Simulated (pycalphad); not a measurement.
All values are pycalphad results on the COST 507 light-alloy database (1999) (1 atm), not direct measurements. The data set is of 1999 and partly superseded.

Molar enthalpy of Al-21.6Sn (at.%) in equilibrium (SER reference):

| T (K) | H (kJ/mol) | phases |
|---|---|---|
| 1100 | 36.50 | LIQUID |
| 1050 | 34.94 | LIQUID |
| 1000 | 33.39 | LIQUID |
| 950 | 31.84 | LIQUID |
| 900 | 30.29 | LIQUID |
| 875 | 29.53 | LIQUID |
| 850 | 21.72 | FCC_A1 + LIQUID |
| 800 | 17.76 | FCC_A1 + LIQUID |
| 750 | 15.37 | FCC_A1 + LIQUID |
| 700 | 13.39 | FCC_A1 + LIQUID |
| 650 | 11.61 | FCC_A1 + LIQUID |
| 600 | 9.97 | FCC_A1 + LIQUID |
| 550 | 8.43 | FCC_A1 + LIQUID |
| 500 | 5.38 | FCC_A1 + BCT_A5 |
| 475 | 4.68 | FCC_A1 + BCT_A5 |
| 450 | 3.98 | FCC_A1 + BCT_A5 |
| 400 | 2.63 | FCC_A1 + BCT_A5 |
| 350 | 1.32 | FCC_A1 + BCT_A5 |

Cooling from 875 K to 500 K, across the freezing range, releases 24.1 kJ/mol, or 516 J/g. The slope is 31 J/(mol K) in the liquid and 28 J/(mol K) just below the solidus, where it includes any heat of precipitation. Liquidus 869 K, solidus 502 K. Changes were sought between steps of 25 K, so a narrower field can be missed.

FCC_A1 is fcc; BCT_A5 is bct (Sn).
